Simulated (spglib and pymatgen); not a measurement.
ZrAu₃ structure problem

An unreduced description of a crystal follows.

```
CELL_PARAMETERS angstrom
     -7.32196    -4.76435     2.98591
      4.53626    -0.82412     1.71016
      5.68304     5.18691     1.56501
ATOMIC_POSITIONS crystal
  Au 0.95006 0.17945 0.39489
  Au 0.45006 0.35925 0.39489
  Au 0.95006 0.93101 0.14853
  Au 0.45006 0.10041 0.14853
  Au 0.45006 0.60769 0.64125
  Au 0.95006 0.43829 0.64125
  Zr 0.95006 0.68026 0.89489
  Zr 0.45006 0.85844 0.89489
```

Task: Reduce this cell to its standard setting and name the space group.

Result: Orthorhombic, point group mmm, Pearson symbol oP8; the primitive cell holds 8 atoms. Sites, in one of the equivalent choices of origin:

Space group Pmmn, origin choice 1 (No. 59); a = 4.8555 Å, b = 6.1212 Å, c = 4.9175 Å, α = β = γ = 90.00°

| atom | site | symmetry | x | y | z |
|---|---|---|---|---|---|
| Zr | 2a | mm2 | 0.0000 | 0.0000 | 0.3391 |
| Au | 4e | m.. | 0.5000 | 0.2464 | 0.1653 |
| Au | 2b | mm2 | 0.0000 | 0.5000 | 0.3399 |

Structure: Materials Project mp-1079681, relaxed with DFT. Worked out with spglib and pymatgen to 0.01 Å.
